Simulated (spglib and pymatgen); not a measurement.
A powder of SrInAu5 is tetragonal.

Simulated powder pattern, Cu Kα, λ = 1.54184 Å (kinematic, ideal powder, no thermal factors, no anomalous dispersion; the 18 strongest lines at most, above 1 %, up to 2θ = 90°):

| 2θ (°) | I/Imax (%) |
|---|---|
| 20.24 | 35 |
| 31.95 | 55 |
| 32.58 | 22 |
| 34.86 | 85 |
| 37.08 | 48 |
| 39.13 | 37 |
| 40.64 | 93 |
| 41.16 | 100 |
| 48.01 | 38 |
| 63.64 | 25 |
| 63.97 | 41 |
| 66.43 | 21 |
| 68.25 | 12 |
| 69.25 | 13 |
| 71.93 | 27 |
| 74.97 | 23 |
| 76.27 | 20 |
| 78.98 | 16 |

Q: What lattice and cell parameters give these lines?

A: Centring I, a = 7.2793 Å, b = 7.2793 Å, c = 5.4967 Å, α = 90.00°, β = 90.00°, γ = 90.00°. Lines: 20.24° (101), 31.95° (211), 32.58° (002), 34.86° (220), 37.08° (112), 39.13° (310), 40.64° (301), 41.16° (202), 48.01° (321), 63.64° (303), 63.97° (332), 66.43° (501)+(431), 68.25° (004), 69.25° (323), 71.93° (521), 74.97° (512), 76.27° (530), 78.98° (224). The structure behind the pattern has space group I-4m2 (No. 119); the lines alone need not fix it.

Structure: Materials Project mp-1218230, relaxed with DFT. (spglib and pymatgen; tolerance 0.01 Å.)
